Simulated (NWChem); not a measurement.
System: CHClFNOSi; SMILES O([Si@H](Cl)F)C#N

```xyz
7

N      0.2667    -3.2750    -0.1125
C      0.3708    -2.1352     0.0781
O      0.5179    -0.8810     0.3051
Si    -0.3608     0.3954    -0.3689
F     -1.7667     0.4564     0.3956
Cl     0.7174     2.0529     0.0365
H     -0.5740     0.1534    -1.8027
```
Atoms are numbered in this order, from 1.

Program: NWChem. Pople sets run with spherical d functions. Structure relaxed at the PBE0/def2-SVP level. Field at 589 nm.

For level B3LYP/6-31G*:

```
Item                Value
------------------  -----
anisotropy (bohr³)   34.4
```

Question: Estimate the same quantities for level B3LYP/def2-SVP.

Answer: 
| Quantity | Result |
|---|---|
| anisotropy (bohr³) | 32.0 |
